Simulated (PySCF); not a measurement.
A structure optimised at B3LYP-D3(BJ)/def2-SVP, used in a PySCF frequency run:

```xyz
9

Si    -0.4013    -0.5100     0.2856
Cl    -0.8171     1.1330     1.5334
Cl    -1.6097    -0.3881    -1.4020
B      1.5544    -0.2661    -0.1991
O      2.2095     0.8588     0.1851
O      2.1842    -1.2248    -0.9167
H     -0.8069    -1.7297     1.0278
H      1.6527     1.4619     0.7002
H      3.1060    -0.9964    -1.1125
```
Charge 0, spin multiplicity 1.

Question: Write its SMILES and formula.

Answer: OB(O)[SiH](Cl)Cl, BCl₂H₃O₂Si

Question: What are its rotational constants (standard atomic weights)?

Answer: 1.8682, 1.4546, 0.90924 GHz
